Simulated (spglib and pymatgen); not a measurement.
```cif
data_Al9HfTb2
_chemical_formula_sum 'Tb2 Hf1 Al9'
_space_group_name_H-M_alt 'P4/mmm'
_space_group_IT_number 123
_space_group_name_Hall '-P 4 2'
_cell_length_a 4.21762
_cell_length_b 4.21762
_cell_length_c 12.61050
_cell_angle_alpha 90.000
_cell_angle_beta 90.000
_cell_angle_gamma 90.000
loop_
_atom_site_label
_atom_site_type_symbol
_atom_site_symmetry_multiplicity
_atom_site_Wyckoff_symbol
_atom_site_fract_x
_atom_site_fract_y
_atom_site_fract_z
_atom_site_occupancy
Tb1 Tb 2 g 0.00000 0.00000 0.32857 1
Hf1 Hf 1 a 0.00000 0.00000 0.00000 1
Al1 Al 1 c 0.50000 0.50000 0.00000 1
Al2 Al 2 h 0.50000 0.50000 0.33221 1
Al3 Al 4 i 0.00000 0.50000 0.15793 1
Al4 Al 2 e 0.00000 0.50000 0.50000 1
```

Task: Do the factor-group analysis of the Γ-point phonons.

Result: Point group 4/mmm, 12 atoms in the primitive cell, 36 modes. Γ = 3A1g + B1g + 4Eg + 6A2u + 2B2u + 8Eu. Acoustic: A2u + Eu. IR active: 5A2u + 7Eu. Raman active: 3A1g + B1g + 4Eg. Silent: 2B2u. (Labels as in phonopy's character tables, standard setting.)…

Task: Can this crystal be polar, piezoelectric or chiral, and how many independent tensor components has it?

Result: 
| Item | Result |
|---|---|
| Point group | 4/mmm |
| Centre of inversion | yes |
| Chiral (Sohncke) group | no |
| Spontaneous polarisation | forbidden |
| Dielectric tensor | 2 independent; non-zero ε11, ε22, ε33 |
| Piezoelectric tensor | all zero |
| Elastic tensor | 6 independent; non-zero C11, C12, C13, C22, C23, C33, C44, C55, C66 |

(Cartesian frame: a along x, b in the xy plane; Voigt indices.)

Structure: Materials Project mp-1217682, relaxed with DFT. Worked out with spglib and pymatgen to 0.01 Å.
